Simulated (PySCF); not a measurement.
Gas-phase reaction: 2 Cl + C3H7 (n-propyl) → CHCl2 + 2 CH3

Energies from PySCF, thermal terms from the rigid-rotor harmonic-oscillator model, ideal gas at 1 bar. † marks an energy on the PBE0/def2-TZVP geometry and frequencies; other levels use their own. 6-31G* has spherical d functions here. Open shells (unrestricted): Cl (multiplicity 2), C3H7 (n-propyl) (multiplicity 2), CHCl2 (multiplicity 2), CH3 (multiplicity 2). Spin-orbit splitting is ignored; it lowers the true energy and changes the entropy of Cl. B3LYP is the form with VWN-RPA correlation. CHCl2: computed as isolated molecules; such fragments, hydroxides, amides, oligomers or adducts are transient or little studied in the gas.

```csv
level,"ΔH°(298 K), kJ"
B3LYP/6-31G*,58
PBE/def2-SVP,___
PBE0/def2-QZVP†,___
PBE0/def2-SVP†,52
r2SCAN/def2-TZVP†,-9
ωB97M-V/def2-TZVP†,___
ωB97X-V/def2-TZVP†,35
```

Problem. What belongs in the gaps?

Solution. 
- PBE/def2-SVP, ΔH°(298 K), kJ: 29
- PBE0/def2-QZVP†, ΔH°(298 K), kJ: 17
- ωB97M-V/def2-TZVP†, ΔH°(298 K), kJ: 31
